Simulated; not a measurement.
C5H5Tl, charge -1, doublet, at a GFN2-xTB geometry (such geometries of metal compounds can be far from the true shape) (a state made from the parent by changing its charge; the spin is typed, not shown lowest) (core potentials on Tl) (a gas-phase anion, which may not be bound at this level). Base run: the program with SVWN5/def2-SVP.

The program was given this input:
Input for the program:
```yaml
crystal:
  periodic: [false, false, false]
  atoms:
    - {symbol: Tl, position_ang: [0.49955650, 0.05432898, -0.46385406]}
    - {symbol: C, position_ang: [-0.57076830, -1.21031528, 1.33460886]}
    - {symbol: C, position_ang: [-1.77067056, -1.01348084, 0.53804571]}
    - {symbol: C, position_ang: [-2.04537472, 0.32974821, 0.39952375]}
    - {symbol: C, position_ang: [-1.04926125, 1.12938587, 1.09332463]}
    - {symbol: C, position_ang: [-0.10995592, 0.16341922, 1.80270906]}
    - {symbol: H, position_ang: [-0.51638746, -2.06795827, 2.00917007]}
    - {symbol: H, position_ang: [-2.39607902, -1.82261880, 0.17164438]}
    - {symbol: H, position_ang: [-2.92084912, 0.74336513, -0.09297552]}
    - {symbol: H, position_ang: [-1.35954621, 2.05486012, 1.58399992]}
    - {symbol: H, position_ang: [0.00496998, 0.29916092, 2.89106764]}
basis:
  gaussian:
    orbitals: def2-SVP
hamiltonian:
  xc: {name: SVWN5}
total_charge: -1
magnetization: {spin_polarized: true, initial_magnetization: 1}
```

The base run was repeated with changes; each row names its change, and settings that it needs were set with it.

| change | ΔE vs base (mEh) | outcome |
|---|---|---|
| base | 0.000 | converged |
| fitting.mean_field = cc-pVTZ-JKFIT | - | input refused |
| point_charge = charge:-1.0 position_ang:-0.0519, 5.0583, 1.3096 | 93.995 | converged |
| accuracy = high | 0.001 | converged |
| final_grid = 14, 28, 59 | -0.002 | converged |
| fitting.mean_field = def2-universal-JKFIT | -0.076 | converged |
| lower_state_search = off | 0.000 | converged |
| lower_state_search = full | 0.000 | converged |
| point_charge = charge:0.5 position_ang:2.5218, 3.4232, -0.481 | -67.590 | converged |
| point_charge = charge:1.0 position_ang:-1.2687, 3.5319, -2.8052 | -116.6 | converged |
| nuclear_model = gaussian | 0.015 | converged |

A gas-phase anion may not be bound at this level; its values then depend on the basis.

- fitting.mean_field = cc-pVTZ-JKFIT: ended with `Error: cc-pvtz-jkfit.bse: the basis set cc-pVTZ-JKFIT has no functions for Tl`
